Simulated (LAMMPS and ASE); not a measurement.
Interatomic potentials scored against PBE on 5 thermal frames of KNaLaTaO5 (P4/nmm), 72 atoms, from CHGNet MD at 800 K and 0 GPa (started from the crystal; by its diffusion the run was solid).

Reference: DFT, PBE, plane waves, the unnamed code's default PAW set, run with the unnamed code at one k-point, whose own sampling error enters the misses (most for metals); rms force 1.04 eV/Å, static pressure -1.0 GPa, which carries the basis error of a finite cutoff. Potentials ran in LAMMPS and ASE. The frames were drawn by CHGNet 0.3.0, which favours it. The MPtrj networks were trained on PBE and PBE+U, and their training set holds relaxations of crystals, many of these compositions among them. Potentials trained on another functional, or fitted to measurement, also carry the gap between that and the reference.

- CHGNet 0.3.0: CHGNet 0.3.0, trained on MPtrj (PBE and PBE+U)
- SevenNet-0: SevenNet-0, trained on MPtrj
- SevenNet-l3i5: SevenNet-l3i5, trained on MPtrj
- CHGNet r2SCAN: CHGNet transfer-learned on r2SCAN data

```
potential      force RMSE (eV/Å)  RMSE over rms force  force correlation  relative energy RMSE (meV/atom)  static pressure miss (GPa)
-------------  -----------------  -------------------  -----------------  -------------------------------  --------------------------
SevenNet-l3i5              0.095                 0.09               1.00                             0.94                        +0.4
SevenNet-0                  0.12                 0.12               0.99                              1.2                        +0.3
CHGNet 0.3.0                0.18                 0.18               0.99                              2.2                        +0.2
CHGNet r2SCAN               0.33                 0.32               0.98                              2.8                        -2.5
```
